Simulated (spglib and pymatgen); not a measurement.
## Rb3GaF6: one structure

```cif
data_F24Ga4Rb12
_chemical_formula_sum 'Rb12 Ga4 F24'
_space_group_name_H-M_alt 'Fm-3m'
_space_group_IT_number 225
_space_group_name_Hall '-F 4 2 3'
_cell_length_a 8.99635
_cell_length_b 8.99635
_cell_length_c 8.99635
_cell_angle_alpha 90.000
_cell_angle_beta 90.000
_cell_angle_gamma 90.000
loop_
_atom_site_label
_atom_site_type_symbol
_atom_site_symmetry_multiplicity
_atom_site_Wyckoff_symbol
_atom_site_fract_x
_atom_site_fract_y
_atom_site_fract_z
_atom_site_occupancy
Rb1 Rb 8 c 0.25000 0.25000 0.25000 1
Rb2 Rb 4 b 0.50000 0.50000 0.50000 1
Ga1 Ga 4 a 0.00000 0.00000 0.00000 1
F1 F 24 e 0.00000 0.00000 0.21120 1
```

Question: List the strongest reflections for Cu Kα radiation (λ = 1.54184 Å).

Answer: Simulated powder pattern, Cu Kα, λ = 1.54184 Å (kinematic, ideal powder, no thermal factors, no anomalous dispersion; the 30 strongest lines at most, above 1 %, up to 2θ = 90°):

| 2θ (°) | d (Å) | I/Imax (%) | hkl |
|---|---|---|---|
| 19.74 | 4.498 | 1.5 | (200) |
| 28.05 | 3.181 | 100 | (220) |
| 34.54 | 2.597 | 6.0 | (222) |
| 40.09 | 2.249 | 39 | (400) |
| 43.87 | 2.064 | 1.9 | (331) |
| 49.64 | 1.836 | 37 | (422) |
| 52.88 | 1.731 | 1.4 | (333)+(511) |
| 57.99 | 1.590 | 22 | (440) |
| 65.64 | 1.422 | 21 | (620) |
| 72.84 | 1.299 | 6.7 | (444) |
| 79.77 | 1.202 | 22 | (642) |
| 86.56 | 1.125 | 3.2 | (800) |

Coordinates from mp-1113627 of the Materials Project (computed, not measured). Analysis: spglib and pymatgen, 0.01 Å.
